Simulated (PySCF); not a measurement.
Gas-phase reaction: HCOOH ⇌ H₂O + CO

Energies from PySCF, thermal terms from the rigid-rotor harmonic-oscillator model, ideal gas at 1 bar. The comparison is the NASA 1993 polynomial table, which mixes measured and estimated data. † marks an energy on the PBE0/def2-TZVP geometry and frequencies; other levels use their own. MP2 and CCSD(T) freeze the core. 6-31G* has spherical d functions here. All species are closed-shell singlets. B3LYP is the form with VWN-RPA correlation. MP2 isn't extrapolated to the basis-set limit. CCSD(T) isn't extrapolated to the basis-set limit.

```csv
level,"ΔH°(298 K), kJ"
table,26.2
B3LYP/6-31G*,(withheld)
BLYP/def2-TZVP†,46.6
CCSD(T)/def2-TZVPP†,21.9
HF/def2-TZVP†,(withheld)
M06-2X/def2-TZVP†,(withheld)
MP2/def2-TZVPP†,29.1
PBE/def2-TZVP†,(withheld)
PBE0/def2-SVP†,102.4
r2SCAN/def2-TZVP†,73.0
LDA/def2-TZVP†,133.7
```

Question: What belongs in the gaps?

Answer: 
- B3LYP/6-31G*, ΔH°(298 K), kJ: 87.2
- HF/def2-TZVP†, ΔH°(298 K), kJ: -0.4
- M06-2X/def2-TZVP†, ΔH°(298 K), kJ: 43.6
- PBE/def2-TZVP†, ΔH°(298 K), kJ: 78.4
